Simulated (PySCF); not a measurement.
Gas-phase reaction: 2 H3SiSiCl3 + Si2H6 ⇌ 3 Cl2 + 6 SiH2

Energies from PySCF, thermal terms from the rigid-rotor harmonic-oscillator model, ideal gas at 1 bar. † marks an energy on the PBE0/def2-TZVP geometry and frequencies; other levels use their own. MP2 and CCSD(T) freeze the core. All species are closed-shell singlets. H3SiSiCl3: computed as isolated molecules; such fragments, hydroxides, amides, oligomers or adducts are transient or little studied in the gas. MP2 isn't extrapolated to the basis-set limit; its ΔH°(298 K) is 2522.8 kJ in def2-SVP and 2564.8 kJ in def2-TZVPP. CCSD(T) isn't extrapolated to the basis-set limit. The harmonic model lacks anharmonicity and excited electronic states, which grow with temperature; levels with a mode under 35 cm⁻¹ are left out. Internal rotation in H3SiSiCl3, Si2H6 is treated as a harmonic vibration of one conformer, which makes the entropy rough.

ΔH° and ΔS° at 298 K: CCSD(T)/def2-SVP† 2351 kJ, 886 J/K; HF/def2-TZVP† 2354 kJ, 886 J/K; M06-2X/def2-TZVP† 2421 kJ, 886 J/K; MP2/def2-SVP† 2523 kJ, 886 J/K; PBE/def2-SVP 2438 kJ, 886 J/K.

Problem. With the heat capacities included, give log10 K (1 bar) at 500, 1000, 1200, 1400, 2500 K from CCSD(T)/def2-SVP†, HF/def2-TZVP†, M06-2X/def2-TZVP†, MP2/def2-SVP†, PBE/def2-SVP.

Solution. 
```
T (K)  CCSD(T)/def2-SVP†  HF/def2-TZVP†  M06-2X/def2-TZVP†  MP2/def2-SVP†  PBE/def2-SVP
-----  -----------------  -------------  -----------------  -------------  ------------
500               -199.5         -199.7             -206.8         -217.4        -208.5
1000               -77.6          -77.7              -81.2          -86.5         -82.1
1200               -57.5          -57.6              -60.5          -64.9         -61.3
1400               -43.2          -43.3              -45.8          -49.6         -46.5
2500                -6.3           -6.3               -7.8           -9.9          -8.1
```
